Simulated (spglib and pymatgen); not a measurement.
Space group Fm-3m (No. 225); a = 11.1563 Å, b = 11.1563 Å, c = 11.1563 Å, α = 90.00°, β = 90.00°, γ = 90.00°

```csv
atom,site,symmetry,x,y,z
Rb,8c,-43m,0.2500,0.2500,0.2500
Na,4b,m-3m,0.5000,0.5000,0.5000
Sc,4a,m-3m,0.0000,0.0000,0.0000
Br,24e,4m.m,0.0000,0.0000,0.2384
```

Expand the sites to the full conventional cell.

40 atoms, in fractional coordinates:

| atom | x | y | z |
|---|---|---|---|
| Rb | 0.2500 | 0.2500 | 0.2500 |
| Rb | 0.2500 | 0.2500 | 0.7500 |
| Rb | 0.2500 | 0.7500 | 0.2500 |
| Rb | 0.2500 | 0.7500 | 0.7500 |
| Rb | 0.7500 | 0.2500 | 0.2500 |
| Rb | 0.7500 | 0.2500 | 0.7500 |
| Rb | 0.7500 | 0.7500 | 0.2500 |
| Rb | 0.7500 | 0.7500 | 0.7500 |
| Na | 0.0000 | 0.0000 | 0.5000 |
| Na | 0.0000 | 0.5000 | 0.0000 |
| Na | 0.5000 | 0.0000 | 0.0000 |
| Na | 0.5000 | 0.5000 | 0.5000 |
| Sc | 0.0000 | 0.0000 | 0.0000 |
| Sc | 0.0000 | 0.5000 | 0.5000 |
| Sc | 0.5000 | 0.0000 | 0.5000 |
| Sc | 0.5000 | 0.5000 | 0.0000 |
| Br | 0.0000 | 0.0000 | 0.2384 |
| Br | 0.0000 | 0.0000 | 0.7616 |
| Br | 0.0000 | 0.2384 | 0.0000 |
| Br | 0.0000 | 0.2616 | 0.5000 |
| Br | 0.0000 | 0.5000 | 0.2616 |
| Br | 0.0000 | 0.5000 | 0.7384 |
| Br | 0.0000 | 0.7384 | 0.5000 |
| Br | 0.0000 | 0.7616 | 0.0000 |
| Br | 0.2384 | 0.0000 | 0.0000 |
| Br | 0.2384 | 0.5000 | 0.5000 |
| Br | 0.2616 | 0.0000 | 0.5000 |
| Br | 0.2616 | 0.5000 | 0.0000 |
| Br | 0.5000 | 0.0000 | 0.2616 |
| Br | 0.5000 | 0.0000 | 0.7384 |
| Br | 0.5000 | 0.2384 | 0.5000 |
| Br | 0.5000 | 0.2616 | 0.0000 |
| Br | 0.5000 | 0.5000 | 0.2384 |
| Br | 0.5000 | 0.5000 | 0.7616 |
| Br | 0.5000 | 0.7384 | 0.0000 |
| Br | 0.5000 | 0.7616 | 0.5000 |
| Br | 0.7384 | 0.0000 | 0.5000 |
| Br | 0.7384 | 0.5000 | 0.0000 |
| Br | 0.7616 | 0.0000 | 0.0000 |
| Br | 0.7616 | 0.5000 | 0.5000 |

Structure: Materials Project mp-1114016, relaxed with DFT. (spglib and pymatgen; tolerance 0.01 Å.)
